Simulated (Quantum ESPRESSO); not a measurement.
# Tl2SnCl6 (changed cell): field gradients at the nuclei

```yaml
crystal:
  lattice:
    - [0.00000, 4.95881, 5.10907]
    - [4.95881, 0.00000, 5.10907]
    - [4.95881, 4.95881, 0.00000]
  atoms:
    - { symbol: Tl, position: [0.75000, 0.75000, 0.75000] }
    - { symbol: Tl, position: [0.25000, 0.25000, 0.25000] }
    - { symbol: Sn, position: [0.00000, 0.00000, 0.00000] }
    - { symbol: Cl, position: [0.75823, 0.75823, 0.24177] }
    - { symbol: Cl, position: [0.24177, 0.24177, 0.75823] }
    - { symbol: Cl, position: [0.24740, 0.75260, 0.75260] }
    - { symbol: Cl, position: [0.75260, 0.24740, 0.24740] }
    - { symbol: Cl, position: [0.75260, 0.24740, 0.75260] }
    - { symbol: Cl, position: [0.24740, 0.75260, 0.24740] }
```
The cell was made here from a computed Materials Project entry: strained by +2 % along the cube axis and by -1 % across it, atoms relaxed (PBE without dispersion, pw.x of a modified build of Quantum ESPRESSO, symmetry kept). The parent is Tl2SnCl6 in Fm-3m; whether this form has been observed was not checked. Stability against distortions was not tested.

Principal values are ordered |Vxx| ≤ |Vyy| ≤ |Vzz|, η = (Vxx − Vyy)/Vzz, and C_Q = eQVzz/h is given by its size. Cores are frozen. Against all-electron runs on small test molecules, this scheme's |Vzz| missed by −3 to −9 % on Cl. Tl, Sn had no test against all-electron runs. Spin–orbit coupling is left out, a limit on Tl, Sn. Static lattice: thermal averaging is not included.

Quadrupole moments taken as inputs (sizes, barn, from the tables of PySCF and pymatgen): ³⁵Cl 0.0817.

Task: What do the calculations give at each independent site (field gradients by the PAW reconstruction of the field gradient on a scalar-relativistic PBE ground state (Quantum ESPRESSO, JTH datasets), 25 Ha, k-mesh 4×4×4 through Γ)?

Result: 
```json
[
 {"site": "Tl (atoms 1, 2)", "site symmetry": "-4m2", "Vzz (a.u.)": "0.044", "η_Q": "0.00", "∣C_Q∣ (MHz)": "–"},
 {"site": "Sn (atom 3)", "site symmetry": "4/mmm", "Vzz (a.u.)": "0.146", "η_Q": "0.00", "∣C_Q∣ (MHz)": "–"},
 {"site": "Cl1 (atoms 4, 5)", "site symmetry": "4mm", "Vzz (a.u.)": "1.514", "η_Q": "0.00", "∣C_Q∣ (MHz)": "29.1 (³⁵Cl)"},
 {"site": "Cl2 (atoms 6, 7, 8, 9)", "site symmetry": "m2m", "Vzz (a.u.)": "1.611", "η_Q": "0.04", "∣C_Q∣ (MHz)": "30.9 (³⁵Cl)"}
]
```
